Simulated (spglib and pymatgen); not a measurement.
Space group Cccm (No. 66); a = 6.3336 Å, b = 10.5818 Å, c = 10.6650 Å, α = β = γ = 90.00°

```
atom  site  symmetry       x       y       z
----  ----  --------  ------  ------  ------
Yb      4b       222  0.0000  0.5000  0.2500
Ga      8l       ..m  0.0020  0.2358  0.0000
Se      8l       ..m  0.2277  0.5748  0.0000
Se      8k       ..2  0.2500  0.2500  0.1765
```

**Question.** Do the factor-group analysis of the Γ-point phonons.

**Answer.** Point group mmm, 14 atoms in the primitive cell, 42 modes. Γ = 5Ag + 6B1g + 5B2g + 5B3g + 3Au + 4B1u + 7B2u + 7B3u. Acoustic: B1u + B2u + B3u. IR active: 3B1u + 6B2u + 6B3u. Raman active: 5Ag + 6B1g + 5B2g + 5B3g. Silent: 3Au. (Labels as in phonopy's character tables, standard setting.)

The structure is the DFT-relaxed one (GGA, GGA+U or r2SCAN) of Materials Project entry mp-1104171. By spglib and pymatgen, symprec 0.01 Å.
